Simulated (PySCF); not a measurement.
Gas-phase reaction: Ga₂F₆ + 3 Cl₂ = 2 GaCl₃ + 6 F

Energies from PySCF, thermal terms from the rigid-rotor harmonic-oscillator model, ideal gas at 1 bar. † marks an energy on the PBE0/def2-TZVP geometry and frequencies. MP2 freezes the core. Open shells (unrestricted): F (multiplicity 2); the rest are closed-shell singlets. Spin-orbit splitting is ignored; it lowers the true energy and changes the entropy of F. B3LYP is the form with VWN-RPA correlation. Ga: all electrons, no relativistic terms. Ga₂F₆: computed as isolated molecules; such fragments, hydroxides, amides, oligomers or adducts are transient or little studied in the gas. MP2 isn't extrapolated to the basis-set limit.

PBE/def2-TZVP† gives ΔH°(298 K) = 1628 kJ.

Question: What do ωB97M-V/def2-TZVP†, MP2/def2-SVP†, B3LYP/def2-TZVP† give?

Answer: ωB97M-V/def2-TZVP†: 1510 kJ; MP2/def2-SVP†: 1453 kJ; B3LYP/def2-TZVP†: 1490 kJ. For scale, ΔH°(298 K) is 1628 kJ at this level, 1510 kJ at ωB97M-V/def2-TZVP†, and runs from 637 to 2030 kJ over the 18 levels computed.
